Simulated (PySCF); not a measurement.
Gas-phase reaction: 2 C₂F₅ + 3 F₂ = 4 CF₄

Method: PySCF energies plus ideal-gas RRHO corrections (1 bar). † marks an energy on the PBE0/def2-TZVP geometry and frequencies; other levels use their own. CCSD(T) freezes the core. 6-31G* has spherical d functions here. Open shells (unrestricted): C₂F₅ (multiplicity 2); the rest are closed-shell singlets. B3LYP is the form with VWN-RPA correlation. C₂F₅: computed as isolated molecules; such fragments, hydroxides, amides, oligomers or adducts are transient or little studied in the gas. CCSD(T) isn't extrapolated to the basis-set limit. The harmonic model lacks anharmonicity and excited electronic states, which grow with temperature; levels with a mode under 35 cm⁻¹ are left out. Internal rotation in C₂F₅ is treated as a harmonic vibration of one conformer, which makes the entropy rough.

ΔH° and ΔS° at 298 K: B3LYP/def2-TZVP† -1884 kJ, -241 J/K; CCSD(T)/def2-SVP† -1992 kJ, -241 J/K; HF/6-31G* -2064 kJ, -242 J/K; HF/def2-TZVP† -2042 kJ, -241 J/K; M06-2X/def2-TZVP† -2012 kJ, -241 J/K.

Question: With the heat capacities included, give log10 K (1 bar) at 500, 800, 1000, 1400, 2500 K from B3LYP/def2-TZVP†, CCSD(T)/def2-SVP†, HF/6-31G*, HF/def2-TZVP†, M06-2X/def2-TZVP†.

Answer: 
```tsv
T (K)	B3LYP/def2-TZVP†	CCSD(T)/def2-SVP†	HF/6-31G*	HF/def2-TZVP†	M06-2X/def2-TZVP†
500	184.0	195.3	202.8	200.5	197.4
800	110.0	117.1	121.7	120.3	118.4
1000	85.3	91.0	94.6	93.6	92.0
1400	57.1	61.1	63.7	63.0	61.9
2500	26.0	28.3	29.6	29.3	28.7
```
